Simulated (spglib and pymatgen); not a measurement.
## ZrCrAgS₄: a form to analyse

An unreduced description of a crystal follows.

```
ZrCrAgS4
1.0
    2.92507    -5.69012     3.45755
   -4.33847    -0.82367    -5.93173
    8.70785    -9.49963     5.67909
Ag Cr S Zr
1 1 4 1
Cartesian
 -0.60471  -5.60057  -2.82354
  1.90898  -3.66892   0.57504
  2.46049  -9.03691  -0.96511
  8.57492 -14.18731   5.33532
  6.19244 -11.41637   4.04297
  9.38814 -11.10677   6.55038
  1.21652  -6.80688  -0.44816
```

Task: Find the space group, the conventional cell and the occupied Wyckoff positions.

Result: Monoclinic, point group m, Pearson symbol mS14; the primitive cell holds 7 atoms. Sites, in one of the equivalent choices of origin:

Space group Cm (No. 8); a = 14.0827 Å, b = 3.6374 Å, c = 6.1088 Å, α = γ = 90.00°, β = 114.39°

```csv
atom,site,symmetry,x,y,z
Zr,2a,m,0.2457,0.0000,0.2267
Cr,2a,m,0.2547,0.5000,0.7706
Ag,2a,m,0.4972,0.0000,0.4819
S,2a,m,0.1299,0.5000,0.9588
S,2a,m,0.3656,0.0000,0.0150
S,2a,m,0.1502,0.0000,0.5122
S,2a,m,0.3566,0.5000,0.5347
```

Coordinates from mp-1246416 of the Materials Project (computed, not measured). (spglib and pymatgen; tolerance 0.01 Å.)
